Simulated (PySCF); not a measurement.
Gas-phase reaction: GaH + 2 Cl → GaHCl2

Method: PySCF energies plus ideal-gas RRHO corrections (1 bar). † marks an energy on the PBE0/def2-TZVP geometry and frequencies; other levels use their own. CCSD(T) freezes the core. 6-31G* has spherical d functions here. Open shells (unrestricted): Cl (multiplicity 2, electronic degeneracy 6); the rest are closed-shell singlets. Spin-orbit splitting is ignored; it lowers the true energy and changes the entropy of Cl. B3LYP is the form with VWN-RPA correlation. Ga: all electrons, no relativistic terms. GaH, GaHCl2: computed as isolated molecules; such fragments, hydroxides, amides, oligomers or adducts are transient or little studied in the gas. CCSD(T) isn't extrapolated to the basis-set limit; its ΔH°(298 K) is -681.0 kJ in def2-SVP and -714.5 kJ in def2-TZVPP. The harmonic model lacks anharmonicity and excited electronic states, which grow with temperature; levels with a mode under 35 cm⁻¹ are left out.

ΔH° and ΔS° at 298 K: B3LYP/6-31G* -659 kJ, -235 J/K; BLYP/def2-TZVP† -664 kJ, -236 J/K; CCSD(T)/def2-SVP† -681 kJ, -236 J/K.

Task: With the heat capacities included, give log10 K (1 bar) at 500, 600, 1000, 1400, 2500 K from B3LYP/6-31G*, BLYP/def2-TZVP†, CCSD(T)/def2-SVP†.

Result: 
| T (K) | B3LYP/6-31G* | BLYP/def2-TZVP† | CCSD(T)/def2-SVP† |
|---|---|---|---|
| 500 | 56.5 | 57.0 | 58.8 |
| 600 | 45.0 | 45.4 | 46.9 |
| 1000 | 22.1 | 22.3 | 23.2 |
| 1400 | 12.2 | 12.4 | 13.0 |
| 2500 | 1.4 | 1.5 | 1.8 |
